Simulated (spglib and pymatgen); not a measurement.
The cell below is in an arbitrary setting: basis, origin, orientation and order of atoms are not standard.

```
CELL_PARAMETERS angstrom
     -4.12717     0.00000    16.33530
      0.00000     0.00000    16.33530
      4.12717     4.12717     0.00000
ATOMIC_POSITIONS crystal
  As 0.41242 0.05882 0.02341
  As 0.41242 0.25594 0.52341
  Fe 0.91242 0.65738 0.02341
  Fe 0.91242 0.65738 0.52341
  O  0.41242 0.72239 0.02341
  O  0.41242 0.59237 0.52341
  O  0.91242 0.36421 0.02341
  O  0.91242 0.95055 0.52341
  O  0.91242 0.36421 0.52341
  O  0.91242 0.95055 0.02341
  Sc 0.41242 0.46981 0.52341
  Sc 0.41242 0.84495 0.02341
  Sr 0.41242 0.95928 0.52341
  Sr 0.41242 0.35548 0.02341
  Sr 0.41242 0.74083 0.52341
  Sr 0.41242 0.57393 0.02341
```

Problem. What is the symmetry of this crystal? Give space group, standard cell and sites.

Solution. Tetragonal, point group 4/mmm, Pearson symbol tP16; the primitive cell holds 16 atoms. Sites, in one of the equivalent choices of origin:

Space group P4/nmm, origin choice 1 (No. 129); a = b = 4.1272 Å, c = 16.3353 Å, α = β = γ = 90.00°

```csv
atom,site,symmetry,x,y,z
Sr,2c,4mm,0.0000,0.5000,0.1981
Sr,2c,4mm,0.0000,0.5000,0.4166
Sc,2c,4mm,0.5000,0.0000,0.3124
Fe,2a,-4m2,0.0000,0.0000,0.0000
As,2c,4mm,0.5000,0.0000,0.0986
O,4f,2mm.,0.0000,0.0000,0.2932
O,2c,4mm,0.5000,0.0000,0.4350
```

The structure is the DFT-relaxed one (GGA, GGA+U or r2SCAN) of Materials Project entry mp-1105960. (spglib and pymatgen; tolerance 0.01 Å.)
